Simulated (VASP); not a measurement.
# CrTe2 with PBEsol + D3(BJ) + U: from relaxation to properties, part 11 of 11

Aim: relax CrTe2, then compute properties on the relaxed cell. The start is a computed cell from the Materials Project.

VASP 6.6.1, plane waves and PAW; the level of theory is named at each step.

Still holding for the runs below: The magnetic order is the lowest of the few collinear ones that converged above; longer or canted patterns were not tried. The cell is doubled for it, so bands and modes from the zone boundary of the chemical cell fold onto Γ and the labels are those of the larger cell. The k-mesh is coarse for a metal.

So far. Step 10 (Bands along the symmetry lines (PBEsol + D3(BJ) + U)): There is no gap at this level. Step 11 (Density of states (PBEsol + D3(BJ) + U)): The finer mesh and the other smearing move the Fermi level by +0.00 eV from the 8×8×3 run, a small shift, which tests the Fermi level alone. Of the states within 0.3 eV of the Fermi level, the largest shares in the PAW spheres are Te p 41 % and Cr d 15 %. The relaxed cell has a = 3.847, c = 5.615 Å (conventional setting).

**13. Vibrations at Γ (PBEsol + D3(BJ) + U)**

Level of this step: PBEsol with D3(BJ), DFT+U (Cr d 4 eV), spin-polarised from an antiferromagnetic start; plane waves and PAW (Cr_pv, Te) (VASP).

Zone-centre modes test whether the atoms sit at a minimum within this cell. IBRION = 6 takes the force constants from differences of forces between displaced cells, so the forces must be tight.

File INCAR:

```
SYSTEM = CrTe2
PREC = Accurate
ENCUT = 400
EDIFF = 1E-08
NELM = 100
ISMEAR = 1
SIGMA = 0.2
LREAL = .FALSE.
ALGO = Normal
GGA = PS
IVDW = 12
NBANDS = 33
ISPIN = 2
MAGMOM = 3.555 -3.555 -0.226 0.226 -0.226 0.226
LDAU = .TRUE.
LDAUTYPE = 2
LDAUL = 2 -1
LDAUU = 4 0
LDAUJ = 0 0
LDAUPRINT = 1
LASPH = .TRUE.
LMAXMIX = 4
LORBIT = 11
LWAVE = .FALSE.
LCHARG = .FALSE.
KPAR = 8
IBRION = 6
NFREE = 2
POTIM = 0.015
ISIF = 2
NSW = 1
```

File POSCAR:

```
CrTe2
1.0
    3.8474752635      0.0000000000      0.0000000000
   -1.9237376318      3.3320113187      0.0000000000
    0.0000000000      0.0000000000     11.2292392078
Cr Te
2 4
Direct
    0.0000000000      0.0000000000      0.2500000000
    0.0000000000      0.0000000000      0.7500000000
    0.3333333300      0.6666666700      0.1123080969
    0.3333333300      0.6666666700      0.6123080969
    0.6666666700      0.3333333300      0.3876919031
    0.6666666700      0.3333333300      0.8876919031
```

File KPOINTS:

```
Automatic mesh
0
Gamma
9 9 3
0 0 0
```

The projector-augmented-wave data sets are Cr_pv and Te (PBE family, release 64).

Launch:

```bash
> mpirun -np 8 vasp_std
```

Output:

```text
[... set-up lines as in an earlier step ...]
 entering main loop
       N       E                     dE             d eps       ncg     rms          rms(c)
DAV:   1     0.338699041463E+03    0.33870E+03   -0.20425E+04  4756   0.109E+03
DAV:   2    -0.392092117470E+01   -0.34262E+03   -0.32617E+03  4474   0.301E+02
DAV:   3    -0.292986269917E+02   -0.25378E+02   -0.24051E+02  5176   0.798E+01
DAV:   4    -0.300274894679E+02   -0.72886E+00   -0.72440E+00  4876   0.133E+01
DAV:   5    -0.300477851394E+02   -0.20296E-01   -0.20289E-01  5817   0.246E+00    0.211E+01
DAV:   6    -0.352362566622E+02   -0.51885E+01   -0.46660E+01  4998   0.569E+01    0.283E+01
DAV:   7    -0.296049074974E+02    0.56313E+01   -0.20223E+01  5002   0.478E+01    0.892E+00
DAV:   8    -0.300067947889E+02   -0.40189E+00   -0.22799E+00  4821   0.644E+00    0.474E+00
DAV:   9    -0.300456992345E+02   -0.38904E-01   -0.30366E-01  5384   0.342E+00    0.268E+00
DAV:  10    -0.300664895878E+02   -0.20790E-01   -0.10746E-01  4992   0.284E+00    0.210E+00
DAV:  11    -0.300943758552E+02   -0.27886E-01   -0.27698E-02  5096   0.118E+00    0.143E+00
DAV:  12    -0.300905984004E+02    0.37775E-02   -0.15195E-02  5331   0.108E+00    0.807E-01
DAV:  13    -0.300887349756E+02    0.18634E-02   -0.66033E-03  5285   0.720E-01    0.435E-01
DAV:  14    -0.300892909229E+02   -0.55595E-03   -0.30374E-03  5278   0.366E-01    0.125E-01
DAV:  15    -0.300894303651E+02   -0.13944E-03   -0.27778E-04  4614   0.121E-01    0.568E-02
DAV:  16    -0.300894511437E+02   -0.20779E-04   -0.41749E-05  5888   0.477E-02    0.189E-02
DAV:  17    -0.300894535151E+02   -0.23715E-05   -0.62158E-06  5625   0.139E-02    0.190E-02
DAV:  18    -0.300894541698E+02   -0.65468E-06   -0.11419E-06  5095   0.586E-03    0.498E-03
DAV:  19    -0.300894546508E+02   -0.48099E-06   -0.32879E-07  5470   0.355E-03    0.191E-03
DAV:  20    -0.300894546849E+02   -0.34107E-07   -0.56924E-08  4572   0.138E-03    0.131E-03
DAV:  21    -0.300894546814E+02    0.34715E-08   -0.83670E-09  3542   0.763E-04
   1 F= -.33167166E+02 E0= -.33164758E+02  d E =-.722260E-02  mag=    -0.0000
 Found     4 degrees of freedom:
 Finite differences POTIM= 0.01500 DOF=   4
 bond charge predicted
       N       E                     dE             d eps       ncg     rms          rms(c)
DAV:   1    -0.300703323554E+02    0.19122E-01   -0.16080E+00 13025   0.165E+01    0.621E-01
DAV:   2    -0.300878442802E+02   -0.17512E-01   -0.14576E-01  9271   0.201E+00    0.267E-01
DAV:   3    -0.300885660947E+02   -0.72181E-03   -0.31709E-03 11177   0.322E-01    0.928E-02
DAV:   4    -0.300885573976E+02    0.86971E-05   -0.17847E-04 13614   0.831E-02    0.612E-02
DAV:   5    -0.300885413887E+02    0.16009E-04   -0.25409E-05 13678   0.654E-02    0.316E-02
DAV:   6    -0.300885411031E+02    0.28559E-06   -0.17824E-05 13599   0.443E-02    0.110E-02
DAV:   7    -0.300885409123E+02    0.19078E-06   -0.25884E-06 11008   0.188E-02    0.403E-03
DAV:   8    -0.300885409087E+02    0.35907E-08   -0.29971E-07 12460   0.484E-03    0.194E-03
DAV:   9    -0.300885409150E+02   -0.62964E-08   -0.68921E-08 11903   0.270E-03
   2 F= -.33166253E+02 E0= -.33163844E+02  d E =-.722522E-02  mag=    -0.0004
[...]
3 F= -.33166253E+02 E0= -.33163844E+02  d E =-.722525E-02  mag=    -0.0004
[...]
4 F= -.33166144E+02 E0= -.33163735E+02  d E =-.722801E-02  mag=    -0.0002
[...]
5 F= -.33166144E+02 E0= -.33163735E+02  d E =-.722798E-02  mag=    -0.0002
[...]
6 F= -.33166696E+02 E0= -.33164289E+02  d E =-.722181E-02  mag=    -0.0001
[...]
7 F= -.33166696E+02 E0= -.33164289E+02  d E =-.722183E-02  mag=    -0.0001
[...]
8 F= -.33167084E+02 E0= -.33164743E+02  d E =-.702509E-02  mag=    -0.0019
 Finite differences progress:
  Degree of freedom:   4/  4
  Displacement:        1/  2
  Total:               7/  8
 bond charge predicted
       N       E                     dE             d eps       ncg     rms          rms(c)
DAV:   1    -0.300866372126E+02    0.28737E-02   -0.39617E-01  4382   0.213E+00    0.234E-01
DAV:   2    -0.300880772438E+02   -0.14400E-02   -0.15520E-02  4853   0.632E-01    0.236E-01
DAV:   3    -0.300880455275E+02    0.31716E-04   -0.70838E-04  4971   0.225E-01    0.138E-01
DAV:   4    -0.300880534733E+02   -0.79458E-05   -0.64220E-05  4919   0.599E-02    0.109E-01
DAV:   5    -0.300880585239E+02   -0.50507E-05   -0.39336E-05  4934   0.396E-02    0.581E-02
DAV:   6    -0.300880601434E+02   -0.16194E-05   -0.21660E-05  4935   0.363E-02    0.178E-02
DAV:   7    -0.300880604321E+02   -0.28877E-06   -0.19893E-06  4971   0.111E-02    0.103E-02
DAV:   8    -0.300880604286E+02    0.35789E-08   -0.24383E-07  5933   0.297E-03    0.674E-03
DAV:   9    -0.300880603666E+02    0.61947E-07   -0.17502E-07  4945   0.254E-03    0.236E-03
DAV:  10    -0.300880603958E+02   -0.29228E-07   -0.70088E-08  4948   0.197E-03    0.633E-04
DAV:  11    -0.300880603953E+02    0.56843E-09   -0.14034E-08  3416   0.979E-04
   9 F= -.33165913E+02 E0= -.33163435E+02  d E =-.743361E-02  mag=     0.0017
 Finite differences progress:
  Degree of freedom:   4/  4
  Displacement:        2/  2
  Total:               8/  8
```

Wall time 8.1 min (8 MPI ranks of Intel Xeon Platinum 8259CL at 2.50GHz (Skylake/Cascade Lake), shared host); peak memory 8.6 GiB.

OUTCAR, selected parts (step 13):

```text
   k-points           NKPTS =     31   k-points in BZ     NKDIM =     31   number of bands    NBANDS=     33

   NELECT =      48.0000    total number of electrons

 Edisp (eV)   -3.07757

atom =   1  type =  1  l = 2

 onsite density matrix

spin component  1

  0.8021 -0.0000  0.0000 -0.1276 -0.0000
 -0.0000  0.6781 -0.0000 -0.0000 -0.1276
  0.0000 -0.0000  0.8774 -0.0000  0.0000
 -0.1276 -0.0000 -0.0000  0.6781  0.0000
 -0.0000 -0.1276  0.0000  0.0000  0.8021

spin component  2

  0.0605  0.0000  0.0000  0.0516  0.0000
  0.0000  0.1041  0.0000 -0.0000  0.0516
  0.0000  0.0000  0.0228 -0.0000  0.0000
  0.0516 -0.0000 -0.0000  0.1041 -0.0000
  0.0000  0.0516  0.0000 -0.0000  0.0605

 occupancies and eigenvectors

  o =  0.0228  v =  0.0000  0.0000  0.0000  0.0000  0.0000 -0.0000  0.0000  1.0000  0.0000 -0.0000      0.0000  0.0000  0.0000  0.0000  0.0000  0.0000  0.0000  0.0000  0.0000  0.0000
  o =  0.0263  v =  0.0000  0.0000  0.0000  0.0000  0.0000 -0.7883  0.1795 -0.0000  0.5226 -0.2708      0.0000  0.0000  0.0000  0.0000  0.0000  0.0000  0.0000  0.0000  0.0000  0.0000
  o =  0.0263  v =  0.0000  0.0000  0.0000  0.0000  0.0000 -0.2708 -0.5226  0.0000  0.1795  0.7883      0.0000  0.0000  0.0000  0.0000  0.0000  0.0000  0.0000  0.0000  0.0000  0.0000
  o =  0.1383  v =  0.0000  0.0000  0.0000  0.0000  0.0000 -0.4891 -0.3877 -0.0000 -0.7378 -0.2570      0.0000  0.0000  0.0000  0.0000  0.0000  0.0000  0.0000  0.0000  0.0000  0.0000
  o =  0.1383  v =  0.0000  0.0000  0.0000  0.0000  0.0000  0.2570 -0.7378 -0.0000  0.3877 -0.4891      0.0000  0.0000  0.0000  0.0000  0.0000  0.0000  0.0000  0.0000  0.0000  0.0000
  o =  0.5982  v =  0.5179  0.1840 -0.0000  0.8274  0.1152  0.0000  0.0000  0.0000  0.0000  0.0000      0.0000  0.0000  0.0000  0.0000  0.0000  0.0000  0.0000  0.0000  0.0000  0.0000
  o =  0.5982  v =  0.1152 -0.8274  0.0000  0.1840 -0.5179  0.0000  0.0000  0.0000  0.0000  0.0000      0.0000  0.0000  0.0000  0.0000  0.0000  0.0000  0.0000  0.0000  0.0000  0.0000
  o =  0.8774  v =  0.0000 -0.0000 -1.0000 -0.0000  0.0000  0.0000  0.0000  0.0000  0.0000  0.0000      0.0000  0.0000  0.0000  0.0000  0.0000  0.0000  0.0000  0.0000  0.0000  0.0000
  o =  0.8820  v =  0.8123 -0.1517  0.0000 -0.5084  0.2423  0.0000  0.0000  0.0000  0.0000  0.0000      0.0000  0.0000  0.0000  0.0000  0.0000  0.0000  0.0000  0.0000  0.0000  0.0000
  o =  0.8820  v = -0.2423 -0.5084  0.0000  0.1517  0.8123  0.0000  0.0000  0.0000  0.0000  0.0000      0.0000  0.0000  0.0000  0.0000  0.0000  0.0000  0.0000  0.0000  0.0000  0.0000

atom =   2  type =  1  l = 2

 onsite density matrix

spin component  1

  0.0614  0.0000  0.0000  0.0523 -0.0000
  0.0000  0.1051  0.0000 -0.0000  0.0523
  0.0000  0.0000  0.0231  0.0000  0.0000
  0.0523 -0.0000  0.0000  0.1051 -0.0000
 -0.0000  0.0523  0.0000 -0.0000  0.0614

spin component  2

  0.8014 -0.0000  0.0000 -0.1277  0.0000
 -0.0000  0.6785 -0.0000 -0.0000 -0.1277
  0.0000 -0.0000  0.8770 -0.0000  0.0000
 -0.1277 -0.0000 -0.0000  0.6785  0.0000
  0.0000 -0.1277  0.0000  0.0000  0.8014

 occupancies and eigenvectors

  o =  0.0231  v = -0.0000  0.0000  1.0000  0.0000 -0.0000  0.0000  0.0000  0.0000  0.0000  0.0000      0.0000  0.0000  0.0000  0.0000  0.0000  0.0000  0.0000  0.0000  0.0000  0.0000
  o =  0.0266  v = -0.7759  0.2006 -0.0000  0.5167 -0.3013  0.0000  0.0000  0.0000  0.0000  0.0000      0.0000  0.0000  0.0000  0.0000  0.0000  0.0000  0.0000  0.0000  0.0000  0.0000
  o =  0.0266  v = -0.3013 -0.5167  0.0000  0.2006  0.7759  0.0000  0.0000  0.0000  0.0000  0.0000      0.0000  0.0000  0.0000  0.0000  0.0000  0.0000  0.0000  0.0000  0.0000  0.0000
  o =  0.1400  v = -0.5154 -0.3062 -0.0000 -0.7740 -0.2039  0.0000  0.0000  0.0000  0.0000  0.0000      0.0000  0.0000  0.0000  0.0000  0.0000  0.0000  0.0000  0.0000  0.0000  0.0000
  o =  0.1400  v =  0.2039 -0.7740 -0.0000  0.3062 -0.5154  0.0000  0.0000  0.0000  0.0000  0.0000      0.0000  0.0000  0.0000  0.0000  0.0000  0.0000  0.0000  0.0000  0.0000  0.0000
[...]
0.000000  0.000000  8.421929    -0.000000    0.000000   -0.000000
     -0.000000  2.221341  1.261134    -0.000000   -0.000000    0.500000
     -0.000000  2.221341  6.875754     0.000000    0.000000   -0.500000
      1.923738  1.110670  4.353485     0.000000    0.000000   -0.500000
      1.923738  1.110670  9.968105    -0.000000   -0.000000    0.500000

   9 f  =    2.896522 THz    18.199381 2PiTHz   96.617558 cm-1    11.979045 meV
             X         Y         Z           dx          dy          dz
      0.000000  0.000000  2.807310    -0.000000   -0.000000   -0.000000
      0.000000  0.000000  8.421929     0.000000   -0.000000    0.000000
     -0.000000  2.221341  1.261134     0.142321   -0.479317   -0.000000
     -0.000000  2.221341  6.875754    -0.142321    0.479317    0.000000
      1.923738  1.110670  4.353485    -0.142321    0.479317   -0.000000
      1.923738  1.110670  9.968105     0.142321   -0.479317    0.000000

  10 f  =    2.896522 THz    18.199381 2PiTHz   96.617558 cm-1    11.979045 meV
             X         Y         Z           dx          dy          dz
      0.000000  0.000000  2.807310    -0.000000   -0.000000    0.000000
      0.000000  0.000000  8.421929     0.000000    0.000000    0.000000
     -0.000000  2.221341  1.261134     0.479317    0.142321    0.000000
     -0.000000  2.221341  6.875754    -0.479317   -0.142321   -0.000000
      1.923738  1.110670  4.353485    -0.479317   -0.142321   -0.000000
      1.923738  1.110670  9.968105     0.479317    0.142321    0.000000

  11 f  =    2.749765 THz    17.277282 2PiTHz   91.722280 cm-1    11.372108 meV
             X         Y         Z           dx          dy          dz
      0.000000  0.000000  2.807310    -0.000000    0.000000   -0.000000
      0.000000  0.000000  8.421929     0.000000   -0.000000    0.000000
     -0.000000  2.221341  1.261134    -0.142321    0.479317   -0.000000
     -0.000000  2.221341  6.875754    -0.142321    0.479317    0.000000
      1.923738  1.110670  4.353485     0.142321   -0.479317   -0.000000
      1.923738  1.110670  9.968105     0.142321   -0.479317    0.000000

  12 f  =    2.749765 THz    17.277282 2PiTHz   91.722280 cm-1    11.372108 meV
             X         Y         Z           dx          dy          dz
      0.000000  0.000000  2.807310    -0.000000    0.000000   -0.000000
      0.000000  0.000000  8.421929     0.000000   -0.000000   -0.000000
     -0.000000  2.221341  1.261134     0.479317    0.142321   -0.000000
     -0.000000  2.221341  6.875754     0.479317    0.142321    0.000000
      1.923738  1.110670  4.353485    -0.479317   -0.142321   -0.000000
      1.923738  1.110670  9.968105    -0.479317   -0.142321   -0.000000

  13 f  =    2.469840 THz    15.518462 2PiTHz   82.384992 cm-1    10.214433 meV
             X         Y         Z           dx          dy          dz
      0.000000  0.000000  2.807310    -0.000000    0.000000   -0.263569
      0.000000  0.000000  8.421929     0.000000   -0.000000    0.263569
     -0.000000  2.221341  1.261134    -0.000000   -0.000000   -0.463967
     -0.000000  2.221341  6.875754     0.000000   -0.000000    0.463967
      1.923738  1.110670  4.353485     0.000000    0.000000   -0.463967
      1.923738  1.110670  9.968105    -0.000000    0.000000    0.463967
    [... 42 further lines ...]
     -0.000000  2.221341  6.875754     0.000000   -0.000000   -0.455951
      1.923738  1.110670  4.353485     0.000000   -0.000000   -0.455951
      1.923738  1.110670  9.968105     0.000000   -0.000000   -0.455951

 ELASTIC MODULI CONTR FROM IONIC RELAXATION (kBar)
 Direction    XX          YY          ZZ          XY          YZ          ZX
 --------------------------------------------------------------------------------
 XX        -189.6641     74.2390    -90.6839      0.0000   -217.9546      0.0000
 YY          74.2390   -189.6641    -90.6839      0.0000    217.9546     -0.0000
 ZZ         -90.6839    -90.6839   -142.4919      0.0000     -0.0000     -0.0000
 XY           0.0000      0.0000      0.0000   -131.9516     -0.0000   -217.9564
 YZ        -217.9546    217.9546     -0.0000     -0.0000   -360.0125      0.0000
 ZX           0.0000     -0.0000     -0.0000   -217.9564      0.0000   -360.0185
 --------------------------------------------------------------------------------

 magnetization (x)
# of ion       s       p       d       tot
------------------------------------------
    1        0.048   0.041   3.471   3.559
    2       -0.048  -0.041  -3.471  -3.559
    3        0.000  -0.235   0.011  -0.224
    4       -0.000   0.235  -0.011   0.224
    5        0.000  -0.235   0.011  -0.224
    6       -0.000   0.235  -0.011   0.224
--------------------------------------------------
tot          0.000   0.000   0.000   0.000

[... 6 parts as in an earlier step ...]

[... 15 further parts left out ...]
[key lines of the parts left out:]
E-fermi :   7.3284
```

The last energy, forces, stress and levels in OUTCAR belong to the last displaced cell, not to the cell of POSCAR. A U on the itinerant d states of such a compound is hard to justify; it moves the bands at the Fermi level.

Numbers from this step:

```
bands                     : 33
irreducible k-points      : 31
pressure of the cell      : 0.008915 GPa
largest force of the cell : 0.03876 eV/Å
```

The modes at Γ (shares of kinetic energy by element, %):

| mode | frequency (cm⁻¹) | Cr % | Te % |
| --- | --- | --- | --- |
| 1 | -0.3 | 17 | 83 |
| 2 | -0.1 | 17 | 83 |
| 3 | -0.1 | 17 | 83 |
| 4 | 39.2 | 15 | 85 |
| 5 | 39.2 | 15 | 85 |
| 6 | 82.4 | 14 | 86 |
| 7 | 91.7 | 0 | 100 |
| 8 | 91.7 | 0 | 100 |
| 9 | 96.6 | 0 | 100 |
| 10 | 96.6 | 0 | 100 |
| 11 | 108.9 | 0 | 100 |
| 12 | 124.6 | 0 | 100 |
| 13 | 222.0 | 85 | 15 |
| 14 | 222.0 | 85 | 15 |
| 15 | 227.7 | 83 | 17 |
| 16 | 227.7 | 83 | 17 |
| 17 | 230.1 | 86 | 14 |
| 18 | 239.8 | 83 | 17 |

Displacements in mode 5 (39.2 cm⁻¹), the largest set to 1:
```
Cr1 -0.28  0.95  0.00
Cr2  0.28 -0.95  0.00
Te3 -0.30  1.00  0.00
Te4  0.30 -1.00  0.00
Te5 -0.30  1.00  0.00
Te6  0.30 -1.00  0.00
```

Displacements in mode 6 (82.4 cm⁻¹), the largest set to 1:
```
Cr1  0.00  0.00 -0.89
Cr2  0.00  0.00  0.89
Te3  0.00  0.00 -1.00
Te4  0.00  0.00  1.00
Te5  0.00  0.00 -1.00
Te6  0.00  0.00  1.00
```

The three acoustic modes lie within 0.3 cm⁻¹ of zero, and all others are real.

**14. Summary of results**

| Item | Value |
| --- | --- |
| relaxed volume | 23.99 Å³/atom |
| relaxed conventional cell a, b, c | 3.847, 3.847, 5.615 Å; angles 90.0, 90.0, 120.0° |
| space group after relaxing, within 0.02 Å | P-3m1 (No. 164) |
| moment of the cell (12×12×4 mesh) | 0 μB |
| largest site moment (12×12×4 mesh) | 3.55 μB on Cr1 |
| band gap | none, a metal |
| DOS at the Fermi level, cell of 6 atoms | 2.88 states/eV/cell |
| highest zone-centre mode | 240 cm⁻¹ |

**Reading.** With PBEsol + D3(BJ) + U, CrTe2 relaxes to 23.99 Å³/atom in space group P-3m1, comes out as a metal and keeps moments of up to 3.55 μB (12×12×4 mesh). Of 4 collinear starts at PBEsol + D3(BJ) + U, the lowest ends antiferromagnetic, q = (0, 0, 1/2). Bands along the symmetry lines (PBEsol + D3(BJ) + U): Of the bands kept, 6 cross the Fermi level on this path. Vibrations at Γ (PBEsol + D3(BJ) + U): The highest mode in this list at Γ, 239.8 cm⁻¹, is mostly motion of Cr (83 % of the kinetic energy). Spin-orbit coupling is left out, and with elements this heavy it would split and shift bands near the Fermi level. The k-sampling is coarse for a metal, so the Fermi level, moments, pressures and the shape of the cell carry errors. Only a few collinear orders were tried, on the cell as listed. Modes at Γ alone can't show that the crystal is stable at other wave vectors. In such a metal, moments, volume and the states at the Fermi level hinge on the chosen U. No search among competing phases was made, and a listed structure need not be the one stable at ambient conditions. All values are for a static lattice at zero temperature.

[Lines on the potential files, build, host, timing and source positions are cut from VASP's logs without a mark.]

[Logs are printed without paths, hosts, clocks, repeated set-up lines and the standing remarks that a program may print on its own settings, such as how far it seeks lower states.]

[Hosts, paths, dates, database ids (printed as entryN), source tags and the programs' standing remarks are cut or masked in the printed files.]

[A measured line is paired with the nearest computed mode of its activity, which favours agreement.]

[In band tables of VASP the shares of atoms and orbitals are scaled to a sum of 1 inside the atoms' spheres.]
